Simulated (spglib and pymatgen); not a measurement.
# ZnNi3 in I4/mmm

Space group I4/mmm (No. 139); a = b = 3.5819 Å, c = 6.8851 Å, α = β = γ = 90.00°

```csv
atom,site,symmetry,x,y,z
Zn,2a,4/mmm,0.0000,0.0000,0.0000
Ni,4d,-4m2,0.0000,0.5000,0.2500
Ni,2b,4/mmm,0.0000,0.0000,0.5000
```

Q: Expand the sites to the full conventional cell.

A: 8 atoms, in fractional coordinates:

```tsv
atom	x	y	z
Zn	0.0000	0.0000	0.0000
Zn	0.5000	0.5000	0.5000
Ni	0.0000	0.5000	0.2500
Ni	0.0000	0.5000	0.7500
Ni	0.5000	0.0000	0.2500
Ni	0.5000	0.0000	0.7500
Ni	0.0000	0.0000	0.5000
Ni	0.5000	0.5000	0.0000
```

Structure: Materials Project mp-971804, relaxed with DFT. Worked out with spglib and pymatgen to 0.01 Å.
